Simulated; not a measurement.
DFT, PBE, plane waves, its soft PAW files of 3 December: Al(111) slab of 6 layers, 1x1, N adatom, atoms displaced (Al6N), unrelaxed, 7 atoms. Basis and mesh were picked for this test and aren't claimed converged.

- cell: 2.86, 2.86, 23.29 Å; 90, 90, 60°
- distance to the nearest atom: 2.05 to 2.84 Å
- task: single point
- k mesh: 10×10×1
- hamiltonian.xc: pbe
- kind of files: paw
- scf.occupations.method: fermi_dirac
- scf.occupations.width: 0.1 eV
- output.forces: true
- binding of workers (--pin): off
- k-point pools (--kpoint-pools): 1
- memory maximum (--max-ram): 8GiB
- accuracy: medium (default)
- basis.precision: auto (default)
- basis.xc_grid: 2 (default)
- scf.eigensolver.kind: auto (default)
- scf.convergence.dr2_threshold: 1e-07 (default)
- scf.lower_state_search: light (default)
- k-points after symmetry: 52
- bands at the start: 19
- electrons: 23
- plane waves at Γ: 3245
- cutoff (eV): 420
- FFT grid: 20×20×160
- symmetry operations: 1

Settings of this run: scf.mixing.algorithm = auto, scf.mixing.preconditioner = none, scf.algorithm = auto; 4 threads.

```tsv
iteration	dr2 (eV)	Hψ
1	9.07e1	6921
2	7.77e3	16798
3	1.79e2	11586
4	2.01e2	6045
5	8.95e1	4395
6	4.00e1	2855
7	7.81e-1	2164
8	1.26e-1	1233
9	8.01e-1	1207
10	8.88e-3	1098
11	5.14e-3	1852
12	3.34e-3	1007
13	2.89e-2	975
14	1.18e-4	1017
15	5.98e-5	1508
16	1.19e-5	1097
17	3.82e-5	1565
18	6.33e-6	965
19	1.27e-6	1175
20	2.68e-7	1231
21	4.26e-7	3425
22	3.82e-7	968
23	1.87e-7	965
24	2.48e-8	2483
```

It converged after 24 SCF iterations (all cycles of the run, searches included).

The cycle is slow. Which setting should be changed?

Several could match; the one computed here: scf.mixing.preconditioner = auto (default) (9 SCF iterations (all cycles of the run, searches included)) or scf.mixing.preconditioner = ldos (9 SCF iterations (all cycles of the run, searches included)), all else kept. The other changes of this size gave: scf.mixing.preconditioner = local_kerker (18); scf.mixing.algorithm = broyden (18); scf.mixing.preconditioner = kerker (21); scf.mixing.preconditioner = kerker_dos (22). The first change moves the result by: energy under 0.001 meV/atom, forces (largest component) 0.12 meV/Å. Counts are of single runs.

Keys are those of the program.
